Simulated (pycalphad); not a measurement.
## Phase fractions of Ta-65.3Ti (at.%)

CALPHAD calculation (pycalphad, COST 507 light-alloy database (1999)), 1 atm. The data set is of 1999 and partly superseded. Amounts are mole fractions of atoms. Diffusion is slow at the low end, where real alloys seldom reach equilibrium.

```json
[
 {"T (K)": "2375", "LIQUID": "1.000", "BCC_A2": "-", "HCP_A3": "-"},
 {"T (K)": "2225", "LIQUID": "0.238", "BCC_A2": "0.762", "HCP_A3": "-"},
 {"T (K)": "950", "LIQUID": "-", "BCC_A2": "…", "HCP_A3": "-"},
 {"T (K)": "800", "LIQUID": "-", "BCC_A2": "…", "HCP_A3": "…"},
 {"T (K)": "650", "LIQUID": "-", "BCC_A2": "0.395", "HCP_A3": "0.605"},
 {"T (K)": "500", "LIQUID": "-", "BCC_A2": "0.362", "HCP_A3": "0.638"}
]
```

Q: Complete the blanks.

A: 
- 950, BCC_A2: 1.000
- 800, BCC_A2: 0.486
- 800, HCP_A3: 0.514

BCC_A2 is bcc; HCP_A3 is hcp.
